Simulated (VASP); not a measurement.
# CaAgSb2: Ca into a neighbouring Ca vacancy, part 5 of 5

Aim: the barrier for one hop in CaAgSb2: Ca into a neighbouring Ca vacancy. The cell takes the structure of CaIn2Au from the COD database, with elements swapped. The cell is invented: it takes the structure of COD entry 1510060, CaIn2Au (space group 63 there), with some of its atoms replaced by other elements, volume scaled by an estimate. It may not be a known or stable phase.

VASP 6.6.1, plane waves and PAW; the level of theory is named at each step.

So far. Step 4 (Relax the start): The run ended after 9 ionic steps, 0.058 eV below its first step, once the forces on the free atoms met EDIFFG = -0.05. Step 5 (Relax the end): The run ended after 11 ionic steps, 0.069 eV below its first step, once the forces on the free atoms met EDIFFG = -0.05.

## 6. Nudged elastic band

Level of this step: PBE; plane waves and PAW (Sb, Ag, Ca_pv) (VASP).

Images on a straight line between the ends relax across the path, while springs keep them spaced along it.

INCAR

```
SYSTEM = Ca3Ag4Sb8
PREC = Normal
ENCUT = 280
EDIFF = 1E-05
NELM = 120
ISMEAR = 1
SIGMA = 0.15
LREAL = Auto
ALGO = Fast
GGA = PE
NBANDS = 69
LWAVE = .FALSE.
LCHARG = .FALSE.
IMAGES = 3
SPRING = -5
IBRION = 3
POTIM = 0.15
NSW = 60
EDIFFG = -0.05
ISYM = 0
ISIF = 0
SMASS = 1
```

POSCAR

```
Ca3Ag4Sb8
1.0
    2.1430251990     -5.8997213080      0.0000000000
    4.2860503980     11.7994426160      0.0000000000
    0.0000000000      0.0000000000      8.3991447816
Sb Ag Ca
8 4 3
Direct
    0.6186718744      0.1850099361      0.0353966883
    0.6230516093      0.6907972076      0.0288062760
    0.3773159033      0.3138044061      0.5321676132
    0.3726589756      0.8133224614      0.5317997038
    0.3779404582      0.3139036385      0.9685347317
    0.3740045281      0.8140839880      0.9690279240
    0.6176404643      0.1844694745      0.4647100422
    0.6233823549      0.6907374692      0.4722723235
    0.2228869414      0.3741361704      0.2501632068
    0.2252189489      0.8871460152      0.2502023642
    0.7722513562      0.1181904829      0.7496912690
    0.7748252621      0.6093660512      0.7505420558
    0.9615870758      0.5263975313      0.2500436917
    0.0535410440      0.4737956530      0.7500111224
    0.0462816575      0.9755996022      0.7505417757
```

KPOINTS

```
Automatic mesh
0
Gamma
4 2 2
0 0 0
```

00/POSCAR

```
Ca3Ag4Sb8
1.0
    2.1430251990     -5.8997213080      0.0000000000
    4.2860503980     11.7994426160      0.0000000000
    0.0000000000      0.0000000000      8.3991447816
Sb Ag Ca
8 4 3
Direct
    0.6186718744      0.1850099361      0.0353966883
    0.6230516093      0.6907972076      0.0288062760
    0.3773159033      0.3138044061      0.5321676132
    0.3726589756      0.8133224614      0.5317997038
    0.3779404582      0.3139036385      0.9685347317
    0.3740045281      0.8140839880      0.9690279240
    0.6176404643      0.1844694745      0.4647100422
    0.6233823549      0.6907374692      0.4722723235
    0.2228869414      0.3741361704      0.2501632068
    0.2252189489      0.8871460152      0.2502023642
    0.7722513562      0.1181904829      0.7496912690
    0.7748252621      0.6093660512      0.7505420558
    0.9615870758      0.5263975313      0.2500436917
    0.0535410440      0.4737956530      0.7500111224
    0.0462816575      0.9755996022      0.7505417757
```

01/POSCAR

```
Ca3Ag4Sb8
1.0
    2.1430251990     -5.8997213080      0.0000000000
    4.2860503980     11.7994426160      0.0000000000
    0.0000000000      0.0000000000      8.3991447816
Sb Ag Ca
8 4 3
Direct
    0.6206669514      0.1852012004      0.0342324962
    0.6232439445      0.6897493184      0.0293663400
    0.3771892364      0.3126229710      0.5306312408
    0.3750805221      0.8136613508      0.5325249619
    0.3776097046      0.3126403992      0.9692230097
    0.3759963650      0.8142269488      0.9675920054
    0.6203675544      0.1851686766      0.4652753500
    0.6238913901      0.6898875171      0.4713387869
    0.2234131748      0.3787831908      0.2498409130
    0.2260972346      0.8858178549      0.2499640504
    0.7727675150      0.1164863759      0.7494909857
    0.7741799832      0.6126858570      0.7503466523
    0.9576184325      0.5266930268      0.2498554946
    0.0493818955      0.4732893492      0.7498910144
    0.0230126311      0.9877907470      0.8752037437
```

02/POSCAR

```
Ca3Ag4Sb8
1.0
    2.1430251990     -5.8997213080      0.0000000000
    4.2860503980     11.7994426160      0.0000000000
    0.0000000000      0.0000000000      8.3991447816
Sb Ag Ca
8 4 3
Direct
    0.6226620283      0.1853924648      0.0330683042
    0.6234362796      0.6887014292      0.0299264040
    0.3770625696      0.3114415358      0.5290948684
    0.3775020686      0.8140002402      0.5332502200
    0.3772789510      0.3113771598      0.9699112876
    0.3779882020      0.8143699096      0.9661560868
    0.6230946444      0.1858678788      0.4658406578
    0.6244004254      0.6890375649      0.4704052503
    0.2239394082      0.3834302112      0.2495186192
    0.2269755204      0.8844896946      0.2497257366
    0.7732836738      0.1147822688      0.7492907024
    0.7735347044      0.6160056628      0.7501512488
    0.9536497892      0.5269885222      0.2496672976
    0.0452227470      0.4727830454      0.7497709064
   -0.0002563952      0.9999818919      0.9998657118
```

03/POSCAR

```
Ca3Ag4Sb8
1.0
    2.1430251990     -5.8997213080      0.0000000000
    4.2860503980     11.7994426160      0.0000000000
    0.0000000000      0.0000000000      8.3991447816
Sb Ag Ca
8 4 3
Direct
    0.6246571052      0.1855837292      0.0319041121
    0.6236286148      0.6876535400      0.0304864680
    0.3769359028      0.3102601006      0.5275584960
    0.3799236151      0.8143391296      0.5339754782
    0.3769481975      0.3101139205      0.9705995656
    0.3799800389      0.8145128704      0.9647201682
    0.6258217344      0.1865670810      0.4664059656
    0.6249094606      0.6881876128      0.4694717137
    0.2244656415      0.3880772316      0.2491963255
    0.2278538061      0.8831615344      0.2494874228
    0.7737998325      0.1130781618      0.7490904191
    0.7728894256      0.6193254686      0.7499558453
    0.9496811460      0.5272840177      0.2494791005
    0.0410635985      0.4722767416      0.7496507984
   -0.0235254216      1.0121730368      1.1245276798
```

04/POSCAR

```
Ca3Ag4Sb8
1.0
    2.1430251990     -5.8997213080      0.0000000000
    4.2860503980     11.7994426160      0.0000000000
    0.0000000000      0.0000000000      8.3991447816
Sb Ag Ca
8 4 3
Direct
    0.6266521822      0.1857749935      0.0307399201
    0.6238209500      0.6866056508      0.0310465320
    0.3768092359      0.3090786655      0.5260221236
    0.3823451616      0.8146780190      0.5347007363
    0.3766174439      0.3088506811      0.9712878436
    0.3819718758      0.8146558312      0.9632842496
    0.6285488245      0.1872662831      0.4669712734
    0.6254184958      0.6873376606      0.4685381771
    0.2249918749      0.3927242520      0.2488740317
    0.2287320918      0.8818333741      0.2492491090
    0.7743159913      0.1113740548      0.7488901358
    0.7722441467      0.6226452744      0.7497604418
    0.9457125027      0.5275795132      0.2492909034
    0.0369044500      0.4717704378      0.7495306904
   -0.0467944479      1.0243641816      1.2491896478
```

PAW data sets: Sb, Ag and Ca_pv (PBE family, release 64).

The run is started by

```bash
$ mpirun -np 3 vasp_std
```

The log of the run:

```text
[banner, memory and clock lines left out]
running    3 mpi-ranks, on    1 nodes
 each image running on    1 cores
[...]
01/POSCAR found :  3 types and      15 ions
 LDA part: xc-table for (Slater+PW92), standard interpolation
[...]
00/POSCAR found :  3 types and      15 ions
[...]
04/POSCAR found :  3 types and      15 ions
 [... a notice as in an earlier step ...]

 POSCAR, INCAR and KPOINTS ok, starting setup
[...]
entering main loop
       N       E                     dE             d eps       ncg     rms          rms(c)
DAV:   1     0.919475880235E+03    0.91948E+03   -0.25034E+04  2058   0.119E+03
DAV:   2     0.145363262874E+03   -0.77411E+03   -0.73503E+03  1690   0.396E+02
DAV:   3    -0.367858410846E+02   -0.18215E+03   -0.16837E+03  2162   0.140E+02
DAV:   4    -0.541484210375E+02   -0.17363E+02   -0.16911E+02  2416   0.505E+01
[...]
RMM:  16    -0.521397841455E+02   -0.13906E-06   -0.36120E-04  2462   0.491E-02    0.335E-02
RMM:  17    -0.521397822010E+02    0.19445E-05   -0.11112E-04  2284   0.321E-02    0.117E-02
RMM:  18    -0.521397846709E+02   -0.24699E-05   -0.46215E-05  1924   0.205E-02
   1 F= -.52139785E+02 E0= -.52138985E+02  d E =-.521398E+02
[... from here on, the cycles between the ionic steps are left out ...]
   2 F= -.52317420E+02 E0= -.52316864E+02  d E =-.177635E+00
[...]
WARNING in EDDRMM: call to ZHEGV failed, returncode =   8  4     40
   6 F= -.52782971E+02 E0= -.52782655E+02  d E =-.634185E-01
  11 F= -.52928269E+02 E0= -.52928804E+02  d E =-.187790E-01
  16 F= -.53000379E+02 E0= -.53001564E+02  d E =-.127056E-01
  21 F= -.53053710E+02 E0= -.53054931E+02  d E =-.935369E-02
  26 F= -.53094910E+02 E0= -.53095791E+02  d E =-.750793E-02
  31 F= -.53127015E+02 E0= -.53127424E+02  d E =-.575389E-02
  36 F= -.53152001E+02 E0= -.53151965E+02  d E =-.456619E-02
  41 F= -.53172282E+02 E0= -.53171820E+02  d E =-.379091E-02
[...]
WARNING in EDDRMM: call to ZHEGV failed, returncode =   6  3     33
  46 F= -.53189099E+02 E0= -.53188218E+02  d E =-.309274E-02
  51 F= -.53203567E+02 E0= -.53202312E+02  d E =-.277318E-02
[...]
WARNING in EDDRMM: call to ZHEGV failed, returncode =   6  3     37
[...]
WARNING in EDDRMM: call to ZHEGV failed, returncode =   6  3     49
[...]
WARNING in EDDRMM: call to ZHEGV failed, returncode =   6  3     48
  56 F= -.53215996E+02 E0= -.53214389E+02  d E =-.227600E-02
[...]
WARNING in EDDRMM: call to ZHEGV failed, returncode =   6  3     51
  59 F= -.53222280E+02 E0= -.53220485E+02  d E =-.202149E-02
  60 F= -.53224267E+02 E0= -.53222415E+02  d E =-.198661E-02
damped:  g(F)=  0.326E-02 g(S)=  0.000E+00 dE (1.order)=-0.655E-02
```

The job ended after 25 min (3 MPI ranks of Intel Xeon 6975P-C (Granite Rapids), shared host; peak memory 0.85 GiB).

OUTCAR, selected parts (step 6):

```text
  tangential force (eV/A)        -0.780066
  left and right image   1.394083  1.401370 A

  tangential force (eV/A)        -0.778014
  left and right image   1.398165  1.405487 A

 k-point     1 :       0.0000    0.0000    0.0000
  band No.  band energies     occupation
    ...
     49       4.8592      2.00000
     50       5.0229      2.00000
     51       5.5048      2.01418
     52       5.6540      2.05787
     53       5.8466      0.60333
     54       6.0696     -0.03461
     55       6.2490     -0.00028
     56       6.3376     -0.00001
     57       6.6844     -0.00000
     58       6.8544     -0.00000
    ...

 POSITION                                       TOTAL-FORCE (eV/Angst)
 -----------------------------------------------------------------------------------
      2.49058     -1.64884      0.42769        -0.069590      0.120356      0.051597
      3.90361      4.46480      0.32821         0.113871      0.073679      0.015969
      2.02763      1.43721      4.68653         0.008538      0.035231      0.079642
      4.37959      7.41372      4.57510        -0.002910      0.020171      0.044886
      2.44933      1.54295      8.37197        -0.133147     -0.069236      0.074824
      4.02738      7.56036      8.24845         0.094969     -0.099432      0.026727
      1.98857     -1.43229      4.01578        -0.034439      0.038386      0.051158
      4.45458      4.52959      4.03750         0.035419      0.021977      0.067972
      2.16678      3.16589      2.46683        -0.012025      0.002733      0.027721
      4.30052      9.21040      2.15751         0.002078      0.041482     -0.018029
      2.05106     -3.08380      6.35743        -0.024095      0.044177      0.077005
      4.29999      2.71069      6.23543        -0.003200     -0.027328      0.106713
      4.32318      0.60361      2.39752         0.009196      0.003854      0.038809
      2.11212      5.32107      6.19160         0.008341     -0.018169      0.045892
      4.31711     11.45070      7.23645         0.006994     -0.187882     -0.690886
 -----------------------------------------------------------------------------------
    total drift:                               -0.007747     -0.028435      0.028013

  FREE ENERGIE OF THE ION-ELECTRON SYSTEM (eV)
  ---------------------------------------------------
  free  energy   TOTEN  =       -53.2242665849 eV

  energy  without entropy=      -53.2187103709  energy(sigma->0) =      -53.22241451

  tangential force (eV/A)        -0.776534
  left and right image   1.402235  1.409593 A

[... 5 parts as in an earlier step ...]

[... 10 further parts left out ...]
[key lines of the parts left out:]
E-fermi :   5.8103
```

CONTCAR:

```
Ca3Ag4Sb8
   1.00000000000000
     2.1430251990000002   -5.8997213080000002    0.0000000000000000
     4.2860503980000004   11.7994426160000003    0.0000000000000000
     0.0000000000000000    0.0000000000000000    8.3991447816000004
  Sb              Ag              Ca
     8     4     3
Direct
     0.7208290645009572    0.2206757406093891    0.0509209225010212
     0.5323791814618477    0.6445801744057319    0.0390762791704821
     0.3512735416219480    0.2974403284836675    0.5579770871192790
     0.3935125277216360    0.8250676036149687    0.5447100849690921
     0.4406998423511381    0.3511149586855412    0.9967648748321987
     0.2989101770282734    0.7901935091023393    0.9820582283898984
     0.5853487353781519    0.1712880487466740    0.4781171995272032
     0.6554393036395196    0.7116009643044701    0.4807041422440890
     0.2372341187274387    0.3869256885679794    0.2936997154680024
     0.2227962606867000    0.8919773680626125    0.2568722802887048
     0.7398938323869712    0.1085959717354832    0.7569140366741668
     0.7735213783802682    0.6164912733269612    0.7423882787449482
     0.9575070313124652    0.5299096968282657    0.2854481182985358
     0.0418300243775631    0.4718745867728592    0.7371707013056819
     0.0368016137660851    0.9888452965254558    0.8615699618780132
```

The band used up its steps before its forces met the threshold, so no barrier is taken from it.

## 7. Outcome

| Item | Value |
| --- | --- |
| result | none |

**Reading.** The session ends without its result: «nudged elastic band» used up its steps.

[Lines on the potential files, build, host, timing and source positions are cut from VASP's logs without a mark.]

[Logs are printed without paths, hosts, clocks, repeated set-up lines and the standing remarks that a program may print on its own settings, such as how far it seeks lower states.]

[Hosts, paths, dates, database ids (printed as entryN), source tags and the programs' standing remarks are cut or masked in the printed files.]

[Runs that stopped without an error message from VASP are left out.]
